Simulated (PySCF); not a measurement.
Gas-phase reaction: 2 H₂CSiH₂ + 2 CO + 4 CH₄ → Si₂O₂ + 4 C₂H₆

Method: PySCF energies plus ideal-gas RRHO corrections (1 bar). † marks an energy on the PBE0/def2-TZVP geometry and frequencies; other levels use their own. MP2 freezes the core. 6-31G* has spherical d functions here. All species are closed-shell singlets. H₂CSiH₂, Si₂O₂: computed as isolated molecules; such fragments, hydroxides, amides, oligomers or adducts are transient or little studied in the gas. MP2 isn't extrapolated to the basis-set limit; its ΔH°(298 K) is -560.0 kJ in def2-SVP and -628.5 kJ in def2-TZVPP. The harmonic model lacks anharmonicity and excited electronic states, which grow with temperature; levels with a mode under 35 cm⁻¹ are left out. Internal rotation in C₂H₆ is treated as a harmonic vibration of one conformer, which makes the entropy rough.

ΔH° and ΔS° at 298 K: HF/6-31G* -540 kJ, -450 J/K; MP2/def2-SVP† -560 kJ, -449 J/K; PBE/def2-SVP -625 kJ, -448 J/K; PBE0/def2-QZVP† -674 kJ, -449 J/K.

Problem. With the heat capacities included, give log10 K (1 bar) at 500, 600, 1000, 1400, 2000 K from HF/6-31G*, MP2/def2-SVP†, PBE/def2-SVP, PBE0/def2-QZVP†.

Solution. 
```
T (K)  HF/6-31G*  MP2/def2-SVP†  PBE/def2-SVP  PBE0/def2-QZVP†
-----  ---------  -------------  ------------  ---------------
500         32.7           34.8          41.6             46.7
600         23.1           24.9          30.6             34.8
1000         4.0            5.1           8.6             11.1
1400        -4.2           -3.3          -0.7              1.0
2000       -10.1           -9.4          -7.6             -6.4
```
